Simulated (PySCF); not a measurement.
Gas-phase reaction: Al + CH3 → AlCH3

Method: PySCF energies plus ideal-gas RRHO corrections (1 bar). † marks an energy on the PBE0/def2-TZVP geometry and frequencies; other levels use their own. MP2 freezes the core. 6-31G* has spherical d functions here. Open shells (unrestricted): Al (multiplicity 2), CH3 (multiplicity 2); the rest are closed-shell singlets. Spin-orbit splitting is ignored; it lowers the true energy and changes the entropy of Al. B3LYP is the form with VWN-RPA correlation. AlCH3: computed as isolated molecules; such fragments, hydroxides, amides, oligomers or adducts are transient or little studied in the gas. MP2 isn't extrapolated to the basis-set limit.

| level | ΔH°(298 K), kJ |
|---|---|
| B3LYP/6-31G* | (withheld) |
| MP2/def2-SVP† | -288 |
| PBE0/def2-QZVP† | -286 |
| LDA/def2-TZVP† | (withheld) |
| ωB97M-V/def2-TZVP† | -309 |

Some entries are withheld; supply them.


- B3LYP/6-31G*, ΔH°(298 K), kJ: -277
- LDA/def2-TZVP†, ΔH°(298 K), kJ: -352
